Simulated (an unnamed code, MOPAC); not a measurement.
Potential energy surface of H₂Ge, singlet: symmetric bend, bond length relaxed. Scanned: H-Ge-H angle. Other coordinates (Ge-H bond length) were minimised at B3LYP/def2-TZVP.

Cartesian coordinates as functions of the variables (Å; names that start with a are angles):
```
Ge  0  0  0
H  r*sin(a/2)  0  r*cos(a/2)
H  -r*sin(a/2)  0  r*cos(a/2)
```

Levels of theory: RHF/aug-cc-pVQZ (unnamed code); CCSDT/cc-pVTZ = CCSDT on RHF/cc-pVTZ, cores with 3d frozen run with the unnamed code; CCSD/aug-cc-pVQZ = unnamed code with CCSD on RHF/aug-cc-pVQZ, cores with 3d frozen; CASSCF(6,6)/cc-pVTZ (unnamed code); AM1, restricted, heats of formation (MOPAC); CCSD(T)/aug-cc-pVQZ = CCSD(T) on RHF/aug-cc-pVQZ, cores with 3d frozen run with the unnamed code.

Energies in mEh, each method relative to its own lowest point.

```csv
a / °,RHF/aug-cc-pVQZ,CCSDT/cc-pVTZ,CCSD/aug-cc-pVQZ,"CASSCF(6,6)/cc-pVTZ",AM1,CCSD(T)/aug-cc-pVQZ
157,87.4,79.1,80.2,76.6,0.0,78.7
147,65.1,59.4,59.8,56.1,0.9,58.9
137,44.5,41.1,41.3,38.1,1.0,40.8
127,27.2,25.5,25.5,23.2,1.2,25.3
117,13.7,13.2,13.2,11.6,1.8,13.2
107,4.5,4.6,4.6,3.8,3.1,4.6
97,0.0,0.1,0.1,0.0,5.7,0.1
87,0.6,0.0,0.0,0.6,10.3,0.0
77,6.8,4.6,4.7,5.8,17.4,4.5
67,18.9,13.9,14.3,15.7,27.5,13.8
60,30.6,23.1,23.8,25.5,36.6,22.9
```

The scan ran from 180.0 to 60.0; beyond the range shown the relaxed coordinates jump or full CI changes its symmetry label.
